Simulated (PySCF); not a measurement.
B3LYP has the VWN-RPA correlation part, as in Gaussian. 

**C2H2O2, SMILES `O=C=CO` (charge 0, multiplicity 1)**

Computed with B3LYP-D3(BJ)/def2-TZVP (PySCF 2.14.0).

HOMO: -6.54 eV
dipole moment: 2.09 D
HOMO–LUMO gap: 4.72 eV
LUMO: -1.82 eV
total energy: -227.9031 Ha
cost: roughly 18 core-seconds

```xyz
6

O      2.0844    -0.5627    -0.6257
C      1.0603    -0.1390    -0.2773
C     -0.0927     0.3598     0.1224
O     -1.0680    -0.4783     0.6552
H     -0.2272     1.4336     0.1326
H     -1.7568    -0.6134    -0.0073
```
